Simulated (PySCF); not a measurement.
Gas-phase reaction: 3 SiO + 6 H₂O = (H₂SiO)₃ + 3 H₂O₂

Energies from PySCF, thermal terms from the rigid-rotor harmonic-oscillator model, ideal gas at 1 bar. † marks an energy on the PBE0/def2-TZVP geometry and frequencies; other levels use their own. CCSD(T) freezes the core. All species are closed-shell singlets. (H₂SiO)₃: computed as isolated molecules; such fragments, hydroxides, amides, oligomers or adducts are transient or little studied in the gas. CCSD(T) isn't extrapolated to the basis-set limit. Warning, large T1 diagnostic: SiO (CCSD(T)/def2-SVP†).

PBE0/def2-SVP† gives ΔH°(298 K) = -32 kJ.

Q: What do HF/def2-TZVP†, PBE0/def2-TZVP, CCSD(T)/def2-SVP† give?

A: HF/def2-TZVP†: 25 kJ; PBE0/def2-TZVP: 28 kJ; CCSD(T)/def2-SVP†: 122 kJ. For scale, ΔH°(298 K) is -32 kJ at this level, 69 kJ at ωB97M-V/def2-TZVP†, and runs from -253 to 179 kJ over the 18 levels computed.
